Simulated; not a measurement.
Input and output of a self-consistent single point for CoGa (P4mm, 2 atoms in the cell) (unnamed code).

Method of the run: PBE (plane waves, PAW; the unnamed code).

```
CELL_PARAMETERS angstrom
      2.88864     0.00000     0.00000
      0.00000     2.88864     0.00000
      0.00000     0.00000     2.88864
ATOMIC_POSITIONS crystal
  Ga 0.50000 0.50000 0.51731
  Co 0.00000 0.00000 0.00000
```

Reference input (self-consistent single point, DFT, PBE, plane waves, default PAW files): basis.ecutwfc = 30.9 Ry; kpoints.mp_grid.grid = 11 11 11; hamiltonian.xc = pbe; hamiltonian.pseudopotentials = {kind: paw} (the program's default PAW files); scf.occupations.method = gaussian; scf.occupations.width = 0.0073 Ry. This run's input differs from it in these lines:

Input for the unnamed code:
```diff
@@ -10,3 +10,3 @@
 basis:
-  ecutwfc: 30.9 Ry
+  ecutwfc: 15.4 Ry
 kpoints:
```

Log, with long lists cut:

```
SCF iter   1: F=—  HF=-8891.859134 eV  |F-HF|=—  |Δ(HF+E_count)|=         —  Δρ=2.43e-1  dr2=5.73e0  ethr=1.77e-3  ⟨swp⟩=4.1  Hψ=8624  notcnv=0
all-band conjugate gradients solve this SCF's bands
preconditioner: auto → none
SCF iter   2: F=—  HF=-8888.534187 eV  |F-HF|=—  |Δ(HF+E_count)|=    3.32e0  Δρ=4.72e-2  dr2=1.75e-1  ethr=1.77e-3  ⟨swp⟩=2.0  Hψ=5796  notcnv=0
   [... lines left out ...]
SCF iter   5: F=—  HF=-8888.333440 eV  |F-HF|=—  |Δ(HF+E_count)|=   4.60e-3  Δρ=1.27e-3  dr2=1.90e-4  ethr=2.65e-5  ⟨swp⟩=2.0  Hψ=3288  notcnv=0  defer=2
SCF iter   6: F=—  HF=-8888.333398 eV  |F-HF|=—  |Δ(HF+E_count)|=   4.18e-5  Δρ=1.42e-4  dr2=3.67e-6  ethr=6.34e-7  ⟨swp⟩=2.0  Hψ=3310  notcnv=0  defer=2
SCF iter   7: F=—  HF=-8888.333241 eV  |F-HF|=—  |Δ(HF+E_count)|=   1.57e-4  Δρ=1.77e-5  dr2=6.58e-8  ethr=3.33e-10  ⟨swp⟩=3.0  Hψ=8910  notcnv=0
SCF iter   8: F=-8888.333241 eV  HF=-8888.333241 eV  |F-HF|=9.09e-12  |Δ(HF+E_count)|=   1.77e-8  Δρ=3.58e-6  dr2=1.39e-9  ethr=2.19e-10  ⟨swp⟩=2.0  Hψ=7439  notcnv=0
SCF 1 converged in 8 iterations: F = -8888.333241 eV  dr2 = 1.39e-9
Free energy (F): -8888.333241 eV
Internal energy: -8888.324278 eV  (E = F + TS)
E sigma→0 (E₀):  -8888.328760 eV
Entropy (-TS):   -0.008963 eV (-4.481 meV/atom)
Fermi energy:    16.076001 eV
--- Forces (eV/Å), atoms counted from 1 ---
  atom   1  Ga     0.00000000     0.00000000    -0.33776983
  atom   2  Co    -0.00000000     0.00000000     0.33775972
--- Stress (GPa, compression-positive) ---
       11.862148       0.000000       0.000000
        0.000000      11.862148       0.000000
        0.000000       0.000000      11.569616
  P = ⅓ Tr σ = 11.7646 GPa (117.646 kbar)
  The stress holds the Pulay correction. Without it, at fixed plane waves, as pw.x and ABINIT print it: P = -662.5876 GPa
```

The run converged in 8 iterations. Against the reference run the free energy rises by 10.7 eV/atom, the pressure goes from -1.09 to 11.76 GPa and the largest force goes from 0.293 to 0.338 eV/Å.

The starting cell has typed, rounded lattice constants, without a prior relaxation at this level. Its lattice was rescaled by up to half a per cent. One atom was moved a little off its site on purpose. Spin polarisation is off. The unnamed code's pressure includes its estimate of the finite-basis (Pulay) stress. Without the estimate this run gives -662.59 GPa. The cutoff lies below the one recommended for these files.
